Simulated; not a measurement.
# The stack of 2H-TaOS under 2H-WSSe, shifted by a third of the diagonal between two gates, part 2 of 3

Aim: screening and gap of the neutral stack of 2H-TaOS under 2H-WSSe, shifted by a third of the diagonal between oppositely charged gates.

Plane-wave DFT, PBE-D3(BJ), built-in PAW.

So far. Step 2 (Relaxation): The lattice constant a goes from 3.216 to 3.169 Å.

## (3) Gated layer, displacement field 0

The slab is cut off from its images along the normal. Two sheets of opposite charge stand for the gates, so the stack stays neutral in a displacement field; barriers ahead of the sheets keep electrons from leaking to them. The uncharged case sets the zero.

The cell differs from the one that the last finished run ended in (c 50.373 → 48.539 Å).

Input file input.yaml:

```yaml
crystal:
  lattice:
    - [3.1693946772, 0.0, 0.0]
    - [-1.5846973386, 2.7447763051, 0.0]
    - [0.0, 0.0, 48.5385878117]
  atoms:
    - { symbol: S, position: [0.3333333333, 0.6666666667, 0.4089529773], spin: 0.01 }
    - { symbol: Ta, position: [0.0, 0.0, 0.442973255], spin: 0.17 }
    - { symbol: O, position: [0.3333333333, 0.6666666667, 0.4650495681], spin: 0.05 }
    - { symbol: Se, position: [0.6666666667, 0.3333333333, 0.5230621881] }
    - { symbol: W, position: [0.3333333333, 0.6666666667, 0.5588485422] }
    - { symbol: S, position: [0.6666666667, 0.3333333333, 0.5910470227] }
  periodic: [true, true, false]
  symmetry: { detect: true }
magnetization:
  spin_polarized: true
kpoints:
  mp_grid: { grid: [30, 30, 1] }
  band_path:
    path: [[0, 0, 0], [0.5, 0, 0], [0.33333333, 0.33333333, 0], [0, 0, 0]]
    npoints: 16
hamiltonian:
  xc: pbe
  dispersion: d3bj
scf:
  occupations: { method: fermi_dirac, width: 0.05 }
  convergence: { dr2_threshold: 1.0e-10 }
output:
  forces: true
  eigenvalues: true
  dos: { projected: true, e_range: [-3, 3], de: 0.01 }
  write_potential: true
  write_density: true
  volumetric_format: npy
  elf: true
external_charges:
  - { charge: 0, barrier: 10, axis: 3, height: 33.189, sigma: 0.25 }
  - { charge: 0, barrier: 10, axis: 3, height: 15.35, sigma: 0.25 }
```

Command:

```bash
dft run input.yaml --threads 8 --pin off --max-ram 12288MiB --backend cpu --events-out ev --progress --plain --runs-dir out
```

Numbers of over 12 decimals in the logs are rounded to 6 here.

Log:

```text
[...]
Crystal: 6 atoms, lattice volume = 422.251 Å³
Basis set: ecut = 420 eV, 8251 PW (Γ), exchange–correlation on 48×48×720 points (8 copies of the dense FFT grid, shifted against one another)
Bands: 37, of which v1, the nominal top of the filled ones, is band 31 counted from 1 (30 counted from 0)
Symmetry: 6 space group operations
[...]
k-points: 91 of 900 (time reversal used)
[...]
Starting moments: Σ|m| = 0.23 μB on 3 of 6 sites
[...]
SCF iter   1: F=—  HF=-28160.757492 eV  |F-HF|=—  |Δ(HF+E_count)|=         —  Δρ=1.46e-2 (↑1.42e-2 ↓1.46e-2)  dr2=4.57e0  dr2_m=2.75e-3  M=0.095 μB ∫|m|=0.099 μB  β_m=0.30  ethr=3.10e-3  ⟨swp⟩=15.0  Hψ=50506  notcnv=0
[...]
SCF iter  19: F=-28164.043022 eV  HF=-28164.043022 eV  |F-HF|=3.97e-9  |Δ(HF+E_count)|=   1.80e-8  Δρ=6.56e-8 (↑4.94e-8 ↓6.56e-8)  dr2=3.75e-11  dr2_m=3.99e-12  M=0.557 μB ∫|m|=0.566 μB  ethr=1.00e-12  ⟨swp⟩=24.6  Hψ=66497  notcnv=0
SCF 1 converged in 19 iterations: F = -28164.043022 eV  dr2 = 3.75e-11
[...]
NSCF: frozen V_eff on 49 k-points
SCF converged after 19 iterations
Magnetization: 0.5568 μB (30.7784 up, 30.2216 down)
Absolute magnetization: 0.5663 μB (∫|ρ↑−ρ↓|, with the PAW one-centre terms)
[...]
Per-site moments (μB) at R_I (Å): [(0.012431, 1.016721), (0.175776, 0.874712), (0.054954, 0.874712), (0.00111078, 1.040742), (0.00154893, 0.992653), (0.000463166, 0.992653)]
Free energy (F): -28164.043022 eV
[...]
Internal energy: -28164.021983 eV  (E = F + TS)
E sigma→0 (E₀):  -28164.032503 eV
Entropy (-TS):   -0.021039 eV (-3.507 meV/atom)
Fermi energy:    -5.762794 eV
[...]
--- Forces (eV/Å), atoms and charges each counted from 1 ---
  atom   1  S      0.00000000    -0.00000000    -0.00596153
  atom   2  Ta    -0.00000000    -0.00000000    -0.00231015
  atom   3  O     -0.00000000    -0.00000000     0.00887911
  atom   4  Se    -0.00000000    -0.00000000    -0.00122704
  atom   5  W      0.00000000     0.00000000     0.00060248
  atom   6  S      0.00000000     0.00000000    -0.00005191
  external charge   1     0.00000000     0.00000000     0.00022825
  external charge   2     0.00000000     0.00000000    -0.00015797
  max |Σ_I F_I| component, the external charges' with the atoms': 1.23e-6 eV/Å
--- Band table (eV; the first three rows and the last of 182) ---
  k-point 0 ↑: bands = [... 27 lower, -6.7584, -6.7584, -6.0168, -4.5145, -2.6222, -2.6222, -2.4116, -2.4116, ... 2 higher]
  k-point 1 ↑: bands = [... 27 lower, -6.7870, -6.7642, -6.0183, -4.5415, -2.6548, -2.6041, -2.4904, -2.4420, ... 2 higher]
  k-point 2 ↑: bands = [... 27 lower, -6.8670, -6.7845, -6.0270, -4.6295, -2.7535, -2.6442, -2.5871, -2.5443, ... 2 higher]
  k-point 90 ↓: bands = [... 27 lower, -8.1728, -7.8749, -5.7075, -5.4299, -3.6532, -3.2944, -2.6542, -1.8220, ... 2 higher]
```

The job ended after 86 s (8 threads of Arm Neoverse V2, shared host; peak memory 2.5 GiB).

Reading the cycles: dr2 is the Hartree energy of the density residual (eV), the measure of convergence; HF is the Harris–Foulkes estimate of the energy, which meets the free energy F at convergence.

Numbers from this step:

```
energy at zero smearing                                                             : -28164.0325 eV
total moment                                                                        : 0.5568 μB
site moments                                                                        : 0.01243, 0.1758, 0.05495, 0.001111, 0.001549, 4.63e-4 μB
potential beyond the upper barrier and gate, less the barrier, from the Fermi level : 5.766 eV
```

Running mean over a fixed 2.6 Å (it still follows the layers) of the planar mean; beyond a gate it holds the 10 eV model barrier. Table of electron's electrostatic potential energy less the Fermi level by z:

z (Å), electron's electrostatic potential energy less the Fermi level (eV) and a bar from the least value:
```
        4       15.8 ##############################
        6       15.8 ##############################
        8       15.8 ##############################
       10       15.8 ##############################
       12       15.8 ##############################
       14       15.5 ##############################
       16        8.2 #####################
       18        4.7 #################
       20       -5.9 #####
       22      -10.2 
       24        0.6 #############
       26       -8.4 ##
       28      -10.2 
       30        2.2 ##############
       32        6.4 ###################
       34       13.9 ############################
       36       15.8 ##############################
       38       15.8 ##############################
       40       15.8 ##############################
       42       15.8 ##############################
       44       15.8 ##############################
```

The density of states has structure finer than the step of the table below, so its rows give means over 0.1 eV, whole bins alone (the curve runs from -3 to 1.99 eV). Peaks (eV: height): total -2.95: 4.16, -2.26: 9.86, -2.20: 8.61, -2.01: 10.9, -1.96: 11.1, -0.65: 6.84, -0.41: 6.02; up -2.26: 4.58, -2.20: 4.85, -2.16: 4.64, -2.01: 7.19, -1.89: 5.14, -0.65: 3.47, -0.41: 4.84; down -2.26: 5.28, -2.10: 4.41, -1.96: 7.24, -1.80: 5.11, -0.65: 3.38, 0.02: 3.56.

The density of states by energy, zero at the Fermi level; means over each step; values in states/eV a cell:

```tsv
energy (eV)	total	up	down
-2.9	2.97	1.44	1.53
-2.8	2.61	1.30	1.31
-2.7	2.43	1.22	1.21
-2.6	2.42	1.23	1.18
-2.5	2.71	1.39	1.32
-2.4	3.92	2.00	1.92
-2.3	5.83	3.03	2.80
-2.2	7.70	4.13	3.56
-2.1	7.34	3.79	3.56
-2.0	9.04	4.68	4.35
-1.9	8.20	4.30	3.90
-1.8	7.03	2.96	4.07
-1.7	4.69	2.16	2.52
-1.6	4.12	1.88	2.24
-1.5	3.04	1.44	1.60
-1.4	2.90	1.28	1.62
-1.3	2.63	1.27	1.36
-1.2	2.12	1.06	1.06
-1.1	1.98	1.000	0.979
-1.0	1.98	0.994	0.986
-0.9	0.953	0.479	0.474
-0.8	1.71	0.868	0.839
-0.7	3.74	1.94	1.80
-0.6	4.36	2.36	2.00
-0.5	4.35	2.96	1.39
-0.4	4.92	3.75	1.18
-0.3	4.07	2.92	1.15
-0.2	1.99	1.49	0.495
-0.1	1.96	0.646	1.32
0.0	3.15	0.472	2.67
0.1	2.17	0.225	1.95
0.2	1.59	0.204	1.39
0.3	1.09	0.184	0.905
0.4	0.454	0.172	0.282
0.5	0.399	0.159	0.240
0.6	0.369	0.151	0.218
0.7	0.337	0.143	0.194
0.8	0.317	0.136	0.181
0.9	0.299	0.133	0.166
1.0	0.284	0.129	0.156
1.1	0.276	0.130	0.146
1.2	0.265	0.128	0.138
1.3	0.137	0.00378	0.133
1.4	0.127	0	0.127
1.5	0.124	0	0.124
1.6	0.119	0	0.119
1.7	1.8e-4	0	1.8e-4
1.8	0.144	0.0887	0.0556
1.9	1.43	0.725	0.708
```

Projected DOS per atom over height of the atomic layer and energy from the Fermi level. Layers: S Ta O Se W S from below.

Ten even steps from '_' (0.00 states/eV) to '@' (3.80 states/eV), each cell a mean:
```
________..__
____________
____________
____________
____________
____________
____________
__::________
__==________
__::____..__
__==____--..
______..++::
________..__
______..::..
______::::..
..____::::..
++::__::..::
@@::--::..::
++....--::--
::____..::..
..______....
..____......
```
Columns: height of the atomic layer (Å) from 19.9 to 28.7 (not evenly spaced); rows upwards: energy from the Fermi level (eV) from -2.98 to 1.97.

Projected DOS per atom, spin up over height of the atomic layer and energy from the Fermi level. Layers: S Ta O Se W S from below.

Ten even steps from '0' (0.00 states/eV) to '9' (1.99 states/eV), each cell a mean:
```
000010
000000
000000
000000
000000
000000
000000
000000
000000
020010
071031
010142
000010
000111
000221
000221
420212
922212
512323
200021
100011
100111
```
Columns: height of the atomic layer (Å) from 19.9 to 28.7 (not evenly spaced); rows upwards: energy from the Fermi level (eV) from -2.98 to 1.97.

Projected DOS per atom, spin down over height of the atomic layer and energy from the Fermi level. Layers: S Ta O Se W S from below.

Ten even steps from '0' (0.00 states/eV) to '9' (1.81 states/eV), each cell a mean:
```
000010
000000
000000
000000
000000
000000
000000
030000
091000
010010
000041
000252
000010
000221
000221
110221
721212
913212
411424
200121
100011
100111
```
Columns: height of the atomic layer (Å) from 19.9 to 28.7 (not evenly spaced); rows upwards: energy from the Fermi level (eV) from -2.98 to 1.97.

Deep bands are left out, so band numbers here count from the lowest band kept and differ from the log's. The electronic bands at the labelled points (eV, zero at the Fermi level; # counts the bands kept):

```tsv
point	up #11	up #12	up #13	up #14	down #11	down #12	down #13	down #14
Γ	-1.00	-1.00	-0.25	1.25	-0.99	-0.99	-0.25	1.65
halfway	-1.66	-1.32	-0.89	-0.11	-1.65	-1.32	-0.89	0.31
M	-1.82	-0.93	-0.73	-0.51	-1.76	-0.92	-0.73	-0.06
halfway	-2.23	-2.06	-0.34	-0.22	-2.22	-2.00	-0.29	0.20
K	-2.41	-2.17	-0.18	0.05	-2.41	-2.11	0.06	0.33
halfway	-1.82	-1.36	-0.65	-0.27	-1.76	-1.35	-0.65	0.17
Γ	-1.00	-1.00	-0.25	1.25	-0.99	-0.99	-0.25	1.65
```

Spin density in the ca plane at fractional y = 0.667, with atoms of S and O and W within 0.2 Å of it.

Ten even steps from '0' (-0.005 e/Å³) to '9' (0.066 e/Å³), each cell a mean:
```
00000000000000000114994111000000000000000000
00000000000000000114994211000000000000000000
00000000000000011113652111000000000000000000
00000000000000011011211221100000000000000000
00000000000000000000003883100000000000000000
00000000000000000000004994100000000000000000
00000000000000011001211331100000000000000000
00000000000000011113552111000000000000000000
```
Columns run along c (16.0 Å, from fractional 0.29 to 0.62 of the cell), rows up along a (3.2 Å). Atoms in or near the plane, at fractional coordinates: S at (0.41, 0.33), O at (0.47, 0.33), W at (0.56, 0.33).

ELF in the ca plane at fractional y = 0.667, with atoms of S and O and W within 0.2 Å of it. It is the smooth field of the valence electrons, not physical close to the nuclei.

Ten even steps from '0' (0.00) to '9' (0.94), each cell a mean:
```
00000000000000000122331233111001577776433357
00000000000000000012221233100001577776433357
00000000000000013577774211244300356665222246
00000000000000257998887413788730023443367533
00000000000001479995157425757861001222653652
00000000000001479994157425757861001222652652
00000000000000258998787413788740013442467633
00000000000000024678875211355310256665233236
```
Columns run along c (16.0 Å, from fractional 0.26 to 0.59 of the cell), rows up along a (3.2 Å). Atoms in or near the plane, at fractional coordinates: S at (0.41, 0.33), O at (0.47, 0.33), W at (0.56, 0.33).

Electrostatic potential energy in the ca plane at fractional y = 0.667, with atoms of S and O and W within 0.2 Å of it. With pseudopotentials it is smooth inside the atoms' cores, unlike the true potential.

Ten even steps from '0' (-54 eV) to '9' (10 eV), each cell a mean:
```
99999999888888888887776544577888776567777776
99999999888888888888776544577888776567777776
99999999888888888877677655677888877667655667
99999999888888888753246776645788877776310257
99999999888888888732215776201588888775100026
99999999888888888732214776201588888775100026
99999999888888888752236777534788887776300147
99999999888888888876667656677888877677654567
```
Columns run along c (16.0 Å, from fractional 0.26 to 0.59 of the cell; values clipped at the 3rd and 97th percentile), rows up along a (3.2 Å). Atoms in or near the plane, at fractional coordinates: S at (0.41, 0.33), O at (0.47, 0.33), W at (0.56, 0.33).

There is no gap.

## (4) Gated layer, displacement field 0.905 V/nm

input.yaml, as its differences from that of step 3:

```diff
@@ -30,3 +30,2 @@
   eigenvalues: true
-  dos: { projected: true, e_range: [-3, 3], de: 0.01 }
   write_potential: true
@@ -34,5 +33,6 @@
   volumetric_format: npy
-  elf: true
 external_charges:
   - { charge: 0, barrier: 10, axis: 3, height: 33.189, sigma: 0.25 }
+  - { charge: -0.00435, axis: 3, height: 34.689, sigma: 0.5 }
   - { charge: 0, barrier: 10, axis: 3, height: 15.35, sigma: 0.25 }
+  - { charge: 0.00435, axis: 3, height: 13.85, sigma: 0.5 }
```

Log:

```text
[...]
Crystal: 6 atoms, lattice volume = 422.251 Å³
Basis set: ecut = 420 eV, 8251 PW (Γ), exchange–correlation on 48×48×720 points (8 copies of the dense FFT grid, shifted against one another)
Bands: 37, of which v1, the nominal top of the filled ones, is band 31 counted from 1 (30 counted from 0)
Symmetry: 6 space group operations
[...]
k-points: 91 of 900 (time reversal used)
[...]
Starting moments: Σ|m| = 0.23 μB on 3 of 6 sites
[...]
SCF iter   1: F=—  HF=-28160.756627 eV  |F-HF|=—  |Δ(HF+E_count)|=         —  Δρ=1.46e-2 (↑1.42e-2 ↓1.46e-2)  dr2=4.60e0  dr2_m=2.74e-3  M=0.095 μB ∫|m|=0.099 μB  β_m=0.30  ethr=3.10e-3  ⟨swp⟩=15.0  Hψ=50492  notcnv=0
[...]
SCF iter  20: F=-28164.041112 eV  HF=-28164.041112 eV  |F-HF|=6.04e-10  |Δ(HF+E_count)|=   1.69e-9  Δρ=3.42e-8 (↑3.37e-8 ↓3.42e-8)  dr2=6.99e-11  dr2_m=5.81e-13  M=0.552 μB ∫|m|=0.561 μB  ethr=1.00e-12  ⟨swp⟩=24.8  Hψ=62669  notcnv=0
SCF 1 converged in 20 iterations: F = -28164.041112 eV  dr2 = 6.99e-11
[...]
SCF converged after 20 iterations
Magnetization: 0.5516 μB (30.7758 up, 30.2242 down)
Absolute magnetization: 0.5610 μB (∫|ρ↑−ρ↓|, with the PAW one-centre terms)
[...]
Per-site moments (μB) at R_I (Å): [(0.012409, 1.016721), (0.174066, 0.874712), (0.054479, 0.874712), (0.00111976, 1.040742), (0.00154365, 0.992653), (0.000473437, 0.992653)]
Free energy (F): -28164.041112 eV
[...]
Internal energy: -28164.019724 eV  (E = F + TS)
E sigma→0 (E₀):  -28164.030418 eV
Entropy (-TS):   -0.021388 eV (-3.565 meV/atom)
Fermi energy:    -5.767275 eV
[...]
--- Forces (eV/Å), atoms and charges each counted from 1 ---
  atom   1  S      0.00000000    -0.00000000    -0.00415190
  atom   2  Ta    -0.00000000    -0.00000000    -0.00008703
  atom   3  O     -0.00000000    -0.00000000     0.00456975
  atom   4  Se    -0.00000000    -0.00000000    -0.00147495
  atom   5  W      0.00000000     0.00000000    -0.00355310
  atom   6  S      0.00000000     0.00000000     0.00466441
  external charge   1     0.00000000     0.00000000     0.00020460
  external charge   2     0.00000000     0.00000000    -0.00019686
  external charge   3     0.00000000     0.00000000    -0.00017464
  external charge   4     0.00000000     0.00000000     0.00019674
  max |Σ_I F_I| component, the external charges' with the atoms': 2.97e-6 eV/Å
--- Band table (eV; the first three rows and the last of 182) ---
  k-point 0 ↑: bands = [... 27 lower, -6.7525, -6.7525, -6.0035, -4.5204, -2.6123, -2.6123, -2.4130, -2.4130, ... 2 higher]
  k-point 1 ↑: bands = [... 27 lower, -6.7812, -6.7583, -6.0049, -4.5472, -2.6446, -2.5941, -2.4950, -2.4392, ... 2 higher]
  k-point 2 ↑: bands = [... 27 lower, -6.8612, -6.7786, -6.0137, -4.6347, -2.7431, -2.6411, -2.5775, -2.5480, ... 2 higher]
  k-point 90 ↓: bands = [... 27 lower, -8.1620, -7.8877, -5.7025, -5.4370, -3.6479, -3.2983, -2.6461, -1.8150, ... 2 higher]
```

Run time: 90 s. Hardware: 8 threads; peak memory 2.5 GiB; 11 min of CPU time.

This step gave:

- energy at zero smearing: -28164.0304 eV
- total moment: 0.5516 μB
- site moments: 0.01241, 0.1741, 0.05448, 0.001120, 0.001544, 4.73e-4 μB
- potential beyond the upper barrier and gate, less the barrier, from the Fermi level: 6.230 eV

Deep bands are left out, so band numbers here count from the lowest band kept and differ from the log's. Electronic bands along the path, in eV, zero at the Fermi level; # counts the bands kept:

```tsv
point	up #11	up #12	up #13	up #14	down #11	down #12	down #13	down #14
Γ	-0.99	-0.99	-0.24	1.25	-0.98	-0.98	-0.23	1.64
halfway	-1.65	-1.31	-0.87	-0.11	-1.64	-1.31	-0.87	0.31
M	-1.83	-0.92	-0.72	-0.51	-1.76	-0.91	-0.71	-0.06
halfway	-2.21	-2.07	-0.34	-0.22	-2.21	-2.01	-0.28	0.20
K	-2.40	-2.18	-0.18	0.06	-2.39	-2.12	0.06	0.33
halfway	-1.83	-1.34	-0.64	-0.27	-1.77	-1.34	-0.64	0.17
Γ	-0.99	-0.99	-0.24	1.25	-0.98	-0.98	-0.23	1.64
```

There is no gap.

Of the bands kept, 3 cross the Fermi level on this path, both spins counted.

## (5) Gated layer, displacement field 1.81 V/nm

input.yaml, as its differences from that of step 4:

```diff
@@ -35,4 +35,4 @@
   - { charge: 0, barrier: 10, axis: 3, height: 33.189, sigma: 0.25 }
-  - { charge: -0.00435, axis: 3, height: 34.689, sigma: 0.5 }
+  - { charge: -0.008699, axis: 3, height: 34.689, sigma: 0.5 }
   - { charge: 0, barrier: 10, axis: 3, height: 15.35, sigma: 0.25 }
-  - { charge: 0.00435, axis: 3, height: 13.85, sigma: 0.5 }
+  - { charge: 0.008699, axis: 3, height: 13.85, sigma: 0.5 }
```

Log:

```text
[...]
Crystal: 6 atoms, lattice volume = 422.251 Å³
Basis set: ecut = 420 eV, 8251 PW (Γ), exchange–correlation on 48×48×720 points (8 copies of the dense FFT grid, shifted against one another)
Bands: 37, of which v1, the nominal top of the filled ones, is band 31 counted from 1 (30 counted from 0)
Symmetry: 6 space group operations
[...]
k-point 0 ↑: bands = [... 27 lower, -6.7477, -6.7477, -5.9912, -4.5267, -2.6036, -2.6036, -2.4154, -2.4154, ... 2 higher]
  k-point 1 ↑: bands = [... 27 lower, -6.7764, -6.7535, -5.9926, -4.5533, -2.6355, -2.5852, -2.5003, -2.4398, ... 2 higher]
  k-point 2 ↑: bands = [... 27 lower, -6.8566, -6.7738, -6.0015, -4.6404, -2.7341, -2.6390, -2.5692, -2.5521, ... 2 higher]
  k-point 90 ↓: bands = [... 27 lower, -8.1523, -7.9009, -5.6985, -5.4446, -3.6438, -3.3027, -2.6389, -1.8091, ... 2 higher]
[key lines of the parts left out:]
SCF converged after 19 iterations
Magnetization: 0.5464 μB (30.7732 up, 30.2268 down)
Free energy (F): -28164.035429 eV
Fermi energy:    -5.772141 eV
```

It took 86 s on 8 threads; peak memory 2.5 GiB.

Deep bands are left out, so band numbers here count from the lowest band kept and differ from the log's. The electronic bands at the labelled points (eV, zero at the Fermi level; # counts the bands kept):

```tsv
point	up #11	up #12	up #13	up #14	down #11	down #12	down #13	down #14
Γ	-0.98	-0.98	-0.22	1.25	-0.97	-0.97	-0.21	1.64
halfway	-1.64	-1.30	-0.86	-0.11	-1.63	-1.30	-0.86	0.31
M	-1.83	-0.90	-0.70	-0.51	-1.77	-0.90	-0.70	-0.06
halfway	-2.20	-2.08	-0.33	-0.21	-2.19	-2.02	-0.27	0.19
K	-2.38	-2.19	-0.18	0.07	-2.38	-2.13	0.07	0.33
halfway	-1.83	-1.33	-0.63	-0.26	-1.78	-1.33	-0.63	0.16
Γ	-0.98	-0.98	-0.22	1.25	-0.97	-0.97	-0.21	1.64
```

There is no gap.

Of the bands kept, 3 cross the Fermi level on this path, both spins counted.

(Part 2 of 3 ends here.)

[Logs are printed without paths, hosts, clocks, repeated set-up lines and the standing remarks that a program may print on its own settings, such as how far it seeks lower states.]

[Hosts, paths, dates, database ids (printed as entryN), source tags and the programs' standing remarks are cut or masked in the printed files.]

[Maps of the electrostatic potential energy from the program leave out the sawtooth potential of an applied field or a dipole correction, so their vacuum need not be flat; planar profiles and work functions include it.]

[The density of states shown here was stored with 400 of the rows of the run's finer table, so its peaks can read low, often by over a quarter, or be missed, and its means over a window can be off by a tenth or more.]
